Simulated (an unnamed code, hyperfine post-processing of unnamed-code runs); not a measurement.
# Li4Co3SnP4O16: paramagnetic NMR shifts, part 2 of 2

How far does Co shift the 7Li, 31P and 119Sn resonances of Li4Co3SnP4O16 at 330 K?

DFT, PBEsol+U, plane-wave PAW, default files, collinear spin, scalar-relativistic.

So far. Step 2 (All moments parallel): Spin density in the ac plane at fractional y = 0.500, with atoms of Sn and Co and P and O within 0.2 Å of it.

### 3. One ion reversed at a time

Above the ordering point the moments are not free: their couplings set the Weiss constant, which scales every shift. Reversing one ion measures these couplings, and shows at once how much of each shift that ion sends.

Contents of input.yaml:

```yaml
crystal:
  lattice:
    - [4.825077, 0.0, 0.0]
    - [0.0, 6.064766, 0.0]
    - [-0.229891, 0.0, 10.724816]
  atoms:
    - { symbol: Sn, position: [-0.0021995749, 0.5, 0.7152887871] }
    - { symbol: Co, position: [0.4762058294, 0.5, 0.2160932323], spin: -2.6 }
    - { symbol: Co, position: [0.4741989448, 0.0, 0.8002363203], spin: 2.5 }
    - { symbol: Co, position: [0.9921421471, 0.0, 0.2783758738], spin: 2.6 }
    - { symbol: P, position: [0.124159619, 0.0, 0.5798611258] }
    - { symbol: P, position: [0.4099806514, 0.0, 0.1008727089] }
    - { symbol: P, position: [0.5450151005, 0.5, 0.925895671] }
    - { symbol: P, position: [0.9312673738, 0.5, 0.3849980593] }
    - { symbol: O, position: [0.238995208, 0.0, 0.4453237607] }
    - { symbol: O, position: [0.2660994082, 0.1984926351, 0.6518802487] }
    - { symbol: O, position: [0.2660994082, 0.8015073649, 0.6518802487] }
    - { symbol: O, position: [0.2486047752, 0.5, 0.3867359954] }
    - { symbol: O, position: [0.2290483837, 0.5, 0.9372172874] }
    - { symbol: O, position: [0.2797815223, 0.2020322716, 0.1709224906] }
    - { symbol: O, position: [0.2797815223, 0.7979677284, 0.1709224906] }
    - { symbol: O, position: [0.2721360397, 0.0, 0.9680831435] }
    - { symbol: O, position: [0.6979395129, 0.5, 0.0554110469] }
    - { symbol: O, position: [0.6541430787, 0.7084519804, 0.8549733987] }
    - { symbol: O, position: [0.6541430787, 0.2915480196, 0.8549733987] }
    - { symbol: O, position: [0.7278258987, 0.0, 0.1025516946] }
    - { symbol: O, position: [0.8084639961, 0.0, 0.5823997867] }
    - { symbol: O, position: [0.7959932126, 0.7050810753, 0.3182858397] }
    - { symbol: O, position: [0.7959932126, 0.2949189247, 0.3182858397] }
    - { symbol: O, position: [0.8041233265, 0.5, 0.5173833496] }
    - { symbol: Li, position: [0.534696071, 0.2422230392, 0.486053506] }
    - { symbol: Li, position: [0.534696071, 0.7577769608, 0.486053506] }
    - { symbol: Li, position: [0.9803320913, 0.7459638969, 0.0195205947] }
    - { symbol: Li, position: [0.9803320913, 0.2540361031, 0.0195205947] }
magnetization:
  spin_polarized: true
kpoints:
  mp_grid: { grid: [4, 4, 2] }
scf:
  lower_state_search: "off"
  occupations: { method: fermi_dirac, width: 0.02 }
hamiltonian:
  xc: pbesol
  hubbard: [{ species: Co, l: d, u_eff: 3.3 }]
output:
  efg:
    contact_densities: true
    quadrupole_moments_barn: { Co: 0.42, O: -0.02558, Li: -0.0401 }
  forces: false
```

Run with:

```
$ dft run input.yaml --threads 4 --pin off --max-ram 16384MiB --backend cpu --events-out ev --progress --plain --runs-dir out
```

Numbers of over 12 decimals in the logs are rounded to 6 here.

Output:

```text
[a pick of lines, long numbers rounded; other set-up, energy and force rows are left out]
[...]
atom   1  Sn V_zz =    +6.416288   η = 0.7763   by run symmetry: allowed
[...]
atom   2  Co V_zz =   +11.552813   η = 0.8037   by run symmetry: allowed   C_q = +117.3252 MHz
[...]
atom   3  Co V_zz =    -7.206914   η = 0.7628   by run symmetry: allowed   C_q = -73.1902 MHz
[...]
atom   4  Co V_zz =   +10.550560   η = 0.8197   by run symmetry: allowed   C_q = +107.1468 MHz
[...]
atom   5  P  V_zz =    -2.543557   η = 0.7063   by run symmetry: allowed
[...]
atom   6  P  V_zz =    -1.631866   η = 0.3610   by run symmetry: allowed
[...]
atom   7  P  V_zz =    -1.527158   η = 0.2912   by run symmetry: allowed
[...]
atom   8  P  V_zz =    -1.810347   η = 0.3614   by run symmetry: allowed
[...]
atom   9  O  V_zz =    +8.328430   η = 0.3741   by run symmetry: allowed   C_q = -5.1513 MHz
[...]
atom  14  O  V_zz =    +7.910313   η = 0.7222   by run symmetry: allowed   C_q = -4.8927 MHz
[...]
atom  15  O  V_zz =    +7.910313   η = 0.7222   by run symmetry: allowed   C_q = -4.8927 MHz
[...]
atom  16  O  V_zz =    +9.101642   η = 0.4801   by run symmetry: allowed   C_q = -5.6296 MHz
[...]
atom  21  O  V_zz =    +7.992556   η = 0.0336   by run symmetry: allowed   C_q = -4.9436 MHz
[...]
atom  22  O  V_zz =    +7.914785   η = 0.7179   by run symmetry: allowed   C_q = -4.8955 MHz
[...]
atom  23  O  V_zz =    +7.914785   η = 0.7179   by run symmetry: allowed   C_q = -4.8955 MHz
[...]
atom  24  O  V_zz =    +8.427687   η = 0.2900   by run symmetry: allowed   C_q = -5.2127 MHz
[...]
atom  25  Li V_zz =    -0.097766   η = 0.7197   by run symmetry: allowed   C_q = +0.0948 MHz
[...]
atom  26  Li V_zz =    -0.097766   η = 0.7197   by run symmetry: allowed   C_q = +0.0948 MHz
[...]
atom  27  Li V_zz =    +0.108960   η = 0.5985   by run symmetry: allowed   C_q = -0.1056 MHz
[...]
atom  28  Li V_zz =    +0.108960   η = 0.5985   by run symmetry: allowed   C_q = -0.1056 MHz
[...]
Occupation matrices written to <dir>
```

Elapsed: 2 min, on 4 threads of Intel Xeon Platinum 8375C at 2.90GHz (Ice Lake), shared host; peak memory 2.1 GiB; 7.8 min of CPU time.

The parallel state has -33984.7693 eV at zero smearing. Each flip reverses one ion with all its periodic images. It gives an energy and, by half the change of the contact field, the share of that set of ions in each shift at 330 K (ppm; atoms of one site can get unlike shares):

| atom reversed | energy (eV) | change (meV) | Li(1) | Li(2) | P(1) | P(2) | P(3) | P(4) | Sn |
| --- | --- | --- | --- | --- | --- | --- | --- | --- | --- |
| Co2 | -33984.7969 | -27.6 | -6.4 | 18 | -10 | 2290 | 1520 | 407 | 1080 |
| Co3 | -33984.8038 | -34.5 | -1.9 | 6.3 | -167 | 1230 | 2070 | 33 | 7280 |
| Co4 | -33984.8168 | -47.5 | 20 | -11 | 1510 | -417 | -920 | 2120 | 3160 |

In mean-field theory Θ = ΔE (S + 1) / (6 S k_B), as a plain mean over the flips, not weighted by how often each ion occurs: Θ = -118 K. Couplings between an ion and its own images are missing, and in this cell images lie no farther than 1.2 times the shortest distance between magnetic ions, so couplings that may matter are lost and this Θ is not relied on. Θ = 0 is used for the shifts.

### 4. The ladder of functionals

Spin transfer to the ligands hangs on how far the functional delocalises the open shell, so other levels show how much the fields depend on it.

Contact fields (T) with all moments parallel; times on 4 threads of Intel Xeon Platinum 8375C at 2.90GHz (Ice Lake), shared host.

| level | moment (μB) | time | Li(1) | Li(2) | P(1) | P(2) | P(3) | P(4) |
| --- | --- | --- | --- | --- | --- | --- | --- | --- |
| PBEsol +U Co 3.3 eV | 9.00 | 2 min | 0.00356 | 0.00408 | 0.392 | 0.917 | 0.817 | 0.754 |
| PBEsol (gap closed) | 9.00 | 60 s | -0.00657 | 0.00430 | 0.293 | 1.27 | 1.04 | 0.561 |
| LDA +U Co 3 eV | 9.00 | 83 s | -0.00619 | 0.00256 | 0.288 | 1.28 | 1.19 | 0.579 |

### 5. Shifts at temperature

The shift is δ = B · g μB (S + 1) / (3 k_B (T − Θ)) with g = 2; at 330 K and Θ = 0 K one tesla gives 3392 ppm. The anisotropy is a sum over point dipoles on the Co ions, scaled alike; on atoms bound to Co, spin in their own p shell adds an anisotropy that this leaves out.

| site | nucleus | δ_iso (ppm) | with the calculated Θ | reduced anisotropy (ppm) | asymmetry |
| --- | --- | --- | --- | --- | --- |
| Li(1) | 7Li | 12 | 8.9 | 654 | 0.14 |
| Li(2) | 7Li | 14 | 10 | 329 | 0.84 |
| P(1) | 31P | 1330 | 979 | 1180 | 0.42 |
| P(2) | 31P | 3110 | 2290 | 386 | 0.56 |
| P(3) | 31P | 2770 | 2040 | -678 | 0.01 |
| P(4) | 31P | 2560 | 1880 | -407 | 0.11 |
| Sn | 119Sn | 11600 | 8570 | 197 | 0.39 |
| O(1) | 17O | 11800 | 8680 | 1930 | 0.12 |
| O(2) | 17O | 7500 | 5530 | 1700 | 0.09 |
| O(3) | 17O | 9960 | 7340 | 1350 | 0.33 |
| O(4) | 17O | 241 | 178 | -384 | 0.44 |
| O(5) | 17O | 20900 | 15400 | 2700 | 0.26 |
| O(6) | 17O | 11900 | 8780 | 2240 | 0.10 |
| O(7) | 17O | 11600 | 8550 | 1840 | 0.05 |
| O(8) | 17O | 9030 | 6650 | 2020 | 0.08 |
| O(9) | 17O | 9660 | 7120 | 1390 | 0.17 |
| O(10) | 17O | 2040 | 1500 | 1130 | 0.45 |
| O(11) | 17O | 19500 | 14400 | 2800 | 0.23 |
| O(12) | 17O | 953 | 702 | 424 | 0.53 |

The reduced anisotropy is δ_zz − δ_iso, with zz the principal value farthest from δ_iso. The Weiss constant adds its own doubt: exchange couplings from semilocal functionals with a U can miss even their sign, and a Θ lower by 100 K would lower every shift by 23 %.

7Li MAS at 9.4 T (155.6 MHz), 60 kHz, 330 K; contact and dipolar shift alone, no orbital or quadrupolar part; lines under 1.5 % of the strongest are left out. Lines of the NMR spectrum (strongest = 100):

| position (ppm) | label | intensity |
| --- | --- | --- |
| -759.4 | Li(1) -2 | 1.5 |
| -373.7 | Li(1) -1 | 20 |
| -371.9 | Li(2) -1 | 6.5 |
| 12.1 | Li(1) centre | 74 |
| 13.8 | Li(2) centre | 100 |
| 397.8 | Li(1) +1 | 12 |
| 399.6 | Li(2) +1 | 6.1 |
| 783.5 | Li(1) +2 | 5.0 |

31P MAS at 9.4 T (162.2 MHz), 60 kHz, 330 K; contact and dipolar shift alone, no orbital or quadrupolar part; lines under 1.5 % of the strongest are left out. Lines of the NMR spectrum (strongest = 100):

| position (ppm) | label | intensity |
| --- | --- | --- |
| 218.3 | P(1) -3 | 2.1 |
| 588.3 | P(1) -2 | 11 |
| 958.3 | P(1) -1 | 40 |
| 1328.3 | P(1) centre | 28 |
| 1698.2 | P(1) +1 | 17 |
| 1816.7 | P(4) -2 | 2.0 |
| 2030.0 | P(3) -2 | 6.2 |
| 2068.2 | P(1) +2 | 15 |
| 2186.7 | P(4) -1 | 7.2 |
| 2400.0 | P(3) -1 | 14 |
| 2438.2 | P(1) +3 | 4.8 |
| 2556.7 | P(4) centre | 100 |
| 2740.6 | P(2) -1 | 9.3 |
| 2770.0 | P(3) centre | 73 |
| 2926.7 | P(4) +1 | 10 |
| 3110.6 | P(2) centre | 100 |
| 3140.0 | P(3) +1 | 24 |
| 3480.6 | P(2) +1 | 7.7 |
| 3510.0 | P(3) +2 | 1.8 |
| 3850.6 | P(2) +2 | 1.7 |

### 6. A run that failed

One trial run was spoilt on purpose (atoms that overlap).

Edit input.yaml of step 3 so:

```diff
@@ -7,5 +7,5 @@
     - { symbol: Sn, position: [-0.0021995749, 0.5, 0.7152887871] }
-    - { symbol: Co, position: [0.4762058294, 0.5, 0.2160932323], spin: -2.6 }
-    - { symbol: Co, position: [0.4741989448, 0.0, 0.8002363203], spin: 2.5 }
-    - { symbol: Co, position: [0.9921421471, 0.0, 0.2783758738], spin: 2.6 }
+    - { symbol: Co, position: [0.4762058294, 0.5, 0.2160932323], spin: 3.0 }
+    - { symbol: Co, position: [0.4741989448, 0.0, 0.8002363203], spin: 3.0 }
+    - { symbol: Co, position: [0.9921421471, 0.0, 0.2783758738], spin: 3.0 }
     - { symbol: P, position: [0.124159619, 0.0, 0.5798611258] }
@@ -15,3 +15,3 @@
     - { symbol: O, position: [0.238995208, 0.0, 0.4453237607] }
-    - { symbol: O, position: [0.2660994082, 0.1984926351, 0.6518802487] }
+    - { symbol: O, position: [0.67486814, 0.29154802, 0.8549734] }
     - { symbol: O, position: [0.2660994082, 0.8015073649, 0.6518802487] }
@@ -41,2 +41,3 @@
   occupations: { method: fermi_dirac, width: 0.02 }
+  max_iter: 50
 hamiltonian:
@@ -48,2 +49,2 @@
     quadrupole_moments_barn: { Co: 0.42, O: -0.02558, Li: -0.0401 }
-  forces: false
+  forces: true
```

Output:

```text
Sn: projections on atomic orbitals take those of the free atom [Kr] 4d10 5s2 5p2, of charge +0.00 (hamiltonian.pseudopotentials.projection_atoms); the dataset's partial waves leave at most 5.0e-6 of an orbital's norm unspanned inside its sphere
Co: projections on atomic orbitals take those of the free atom [Ne] 3s2 3p6 3d7 4s2, of charge +0.00 (hamiltonian.pseudopotentials.projection_atoms); the dataset's partial waves leave at most 1.4e-6 of an orbital's norm unspanned inside its sphere
P: projections on atomic orbitals take those of the free atom [Ne] 3s2 3p3, of charge +0.00 (hamiltonian.pseudopotentials.projection_atoms); the dataset's partial waves leave at most 1.0e-7 of an orbital's norm unspanned inside its sphere
O: projections on atomic orbitals take those of the free atom [He] 2s2 2p4, of charge +0.00 (hamiltonian.pseudopotentials.projection_atoms); the dataset's partial waves leave at most 1.9e-8 of an orbital's norm unspanned inside its sphere
[...]
SCF iter  47: F=—  HF=-29777.065403 eV  |F-HF|=—  |Δ(HF+E_count)|=   2.01e-4  Δρ=1.81e-4 (↑2.90e-5 ↓1.81e-4)  dr2=9.79e-5  dr2_m=1.95e-5  M=6.897 μB ∫|m|=8.749 μB  β_m=1.00  ethr=1.05e-8  ⟨swp⟩=4.5  Hψ=9365  notcnv=0  defer=908
SCF iter  48: F=—  HF=-29777.065180 eV  |F-HF|=—  |Δ(HF+E_count)|=   2.24e-4  Δρ=1.90e-4 (↑3.66e-5 ↓1.90e-4)  dr2=1.23e-4  dr2_m=2.02e-5  M=6.898 μB ∫|m|=8.753 μB  β_m=1.00  ethr=1.05e-8  ⟨swp⟩=18.9  Hψ=40343  notcnv=0
SCF iter  49: F=—  HF=-29777.065312 eV  |F-HF|=—  |Δ(HF+E_count)|=   1.32e-4  Δρ=1.95e-4 (↑3.76e-5 ↓1.95e-4)  dr2=1.25e-4  dr2_m=2.15e-5  M=6.898 μB ∫|m|=8.751 μB  β_m=1.00  ethr=1.05e-8  ⟨swp⟩=1.4  Hψ=13408  notcnv=0
SCF iter  50: F=—  HF=-29777.065395 eV  |F-HF|=—  |Δ(HF+E_count)|=   8.29e-5  Δρ=2.07e-4 (↑3.78e-5 ↓2.07e-4)  dr2=1.41e-4  dr2_m=2.46e-5  M=6.897 μB ∫|m|=8.749 μB  β_m=1.00  ethr=1.05e-8  ⟨swp⟩=1.7  Hψ=13481  notcnv=0
Occupation matrices written to <dir>
Error: did not converge after 50 iterations: dr2 = 1.41e-4 (threshold 1.00e-7), under the density mixer `msr1`, which `scf.mixing.algorithm: auto` chose by the deck's other keys (type `scf.mixing.algorithm: msr1` to keep it); raise `scf.max_iter`, which need not help a stalled SCF, or adjust the mixing (`scf.mixing`) or, under a smearing, its width (`scf.occupations.width`, in either direction: another width is anoth [...]
```

Wall time 2.2 min (4 threads); peak memory 2.2 GiB.

It did not converge. It gives no fields.

### 7. Results

```yaml
spin_of_co: 1.50
weiss_constant_mean_field_rough_not_used: -118 K
7li_contact_shift_at_330_k_theta_0_k: 12, 14 ppm
31p_contact_shift_at_330_k_theta_0_k: 1330, 3110, 2770, 2560 ppm
119sn_contact_shift_at_330_k_theta_0_k: 11600 ppm
```

What this shows: At 330 K the Co moments shift 7Li on Li(1) by 12 ppm, 7Li on Li(2) by 14 ppm, 31P on P(1) by 1330 ppm, 31P on P(2) by 3110 ppm, 31P on P(3) by 2770 ppm and 31P on P(4) by 2560 ppm, scaled with a pure Curie law. No measured Weiss constant is at hand, and the one from single flips is too rough to scale with, so the shifts are given for a pure Curie law; each 30 K of Θ would move them by about 9 %. The calculated Θ of -118 K would multiply them by 0.74. Over the levels shown that keep the moment and carry no mark, the field at Li(1) runs from -0.00619 T (LDA +U Co 3 eV) to 0.00356 T (PBEsol +U Co 3.3 eV); among the sites in the table it changes sign at Li(1). On Li(1) the levels differ even in sign, so neither size nor sign of that shift is settled. All this holds only well above the ordering temperature and the strongest exchange, neither of which is computed. The orbital (chemical) shift and the pseudocontact shift from g anisotropy are not included. The moment is taken as spin only; Co in this state can carry an orbital part, which raises the real effective moment. For anions bound to the magnetic ion the point-dipole anisotropy lacks the spin in their own p orbitals, and their lines are broad and relax fast. On O(4) and O(12) total and valence fields differ by over a quarter of the total (by up to 0.77 times the total); that core part hangs on the functional and on the program's treatment of the cores, and where it exceeds the total neither size nor sign of the shift is settled. The dipole sum is for a spherical crystallite; bulk susceptibility, which broadens real lines, and quadrupolar couplings are left out.

[Logs are printed without paths, hosts, clocks, repeated set-up lines and the standing remarks that a program may print on its own settings, such as how far it seeks lower states.]

[Hosts, paths, dates, database ids (printed as entryN), source tags and the programs' standing remarks are cut or masked in the printed files.]
